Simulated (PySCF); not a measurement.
Gas-phase reaction: 2 ZnCH3 + C4H6 (butadiene) ⇌ 2 Zn + 6 CH2

Method: PySCF energies (xtb for GFN2) plus ideal-gas RRHO corrections (1 bar). † marks an energy on the PBE0/def2-TZVP geometry and frequencies; other levels use their own. CCSD(T) freezes the core. 6-31G* has spherical d functions here. Open shells (unrestricted): ZnCH3 (multiplicity 2), CH2 (multiplicity 3); the rest are closed-shell singlets. GFN2 has no spin-polarisation term. B3LYP is the form with VWN-RPA correlation. Zn: all electrons, no relativistic terms. ZnCH3: computed as isolated molecules; such fragments, hydroxides, amides, oligomers or adducts are transient or little studied in the gas. CCSD(T) isn't extrapolated to the basis-set limit; its ΔH°(298 K) is 1955.7 kJ in def2-SVP and 2018.4 kJ in def2-TZVPP. The harmonic model lacks anharmonicity and excited electronic states, which grow with temperature; levels with a mode under 35 cm⁻¹ are left out. Internal rotation in C4H6 (butadiene) is treated as a harmonic vibration of one conformer, which makes the entropy rough.

ΔH° and ΔS° at 298 K: B3LYP/6-31G* 2160 kJ, 712 J/K; B3LYP/def2-TZVP† 2009 kJ, 708 J/K; CCSD(T)/def2-TZVPP† 2018 kJ, 708 J/K; GFN2-xTB 2947 kJ, 693 J/K; HF/6-31G* 1337 kJ, 714 J/K; HF/def2-TZVP† 1280 kJ, 708 J/K.

Question: With the heat capacities included, give log10 K (1 bar) at 600, 1000, 1200, 2000, 2500 K from B3LYP/6-31G*, B3LYP/def2-TZVP†, CCSD(T)/def2-TZVPP†, GFN2-xTB, HF/6-31G*, HF/def2-TZVP†.

Answer: 
| T (K) | B3LYP/6-31G* | B3LYP/def2-TZVP† | CCSD(T)/def2-TZVPP† | GFN2-xTB | HF/6-31G* | HF/def2-TZVP† |
|---|---|---|---|---|---|---|
| 600 | -150.3 | -137.3 | -138.2 | -219.8 | -78.5 | -73.9 |
| 1000 | -74.6 | -67.0 | -67.5 | -116.8 | -31.4 | -28.9 |
| 1200 | -55.8 | -49.4 | -49.9 | -91.1 | -19.7 | -17.7 |
| 2000 | -18.4 | -14.7 | -14.9 | -40.1 | 3.5 | 4.4 |
| 2500 | -7.3 | -4.4 | -4.6 | -24.9 | 10.3 | 10.8 |
